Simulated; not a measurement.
This concerns the energy of one form of HfC over another. The value is E(A) − E(B), in meV per atom.

A: HfC (P-6m2), 2 atoms in the cell; this is a structure built by hand that this text hasn't matched to a measured one, k-point mesh 12×12×12 on the run's own vectors.
```
HfC
1.0
    0.00000     0.00000     2.91320
    3.23636     0.00000     0.00000
   -1.61818     2.80277     0.00000
Hf C
1 1
Cartesian
  0.00000   0.00000   0.00000
  0.00000   1.86852   1.45660
```

B: HfC (rock salt, Fm-3m), 2 atoms in the cell, k-point mesh 12×12×12 on the run's own vectors.
```
CELL_PARAMETERS angstrom
      0.00000     2.32586     2.32586
      2.32586     0.00000     2.32586
      2.32586     2.32586     0.00000
ATOMIC_POSITIONS crystal
  Hf 0.00000 0.00000 0.00000
  C  0.50000 0.50000 0.50000
```

Computed with an electronic-structure code (plane waves, PAW), its PAW set soft_1, cutoff 500 eV. The structures are at rest with PBE; other levels are single points on them. Neutral cells; Fermi-Dirac smearing of at most 0.05 eV in the solids, energies taken to zero width. The lattices are those relaxed with PBE, so at other levels the solids can be strained. A dispersion term (D3(BJ), or D4 for r2SCAN) was computed beside these levels and is taken off wherever the name lacks it. No zero-point or thermal terms. The runs are scalar-relativistic, without spin-orbit coupling. No phonons were computed, so the higher form may be unstable once its symmetry is let go.

Problem. Estimate the value that r2SCAN returns for this input.

Solution. 809 meV/atom for A less B, so HfC (rock salt, Fm-3m) (B) lies lower.

The program is a quantum-chemistry and plane-wave code.
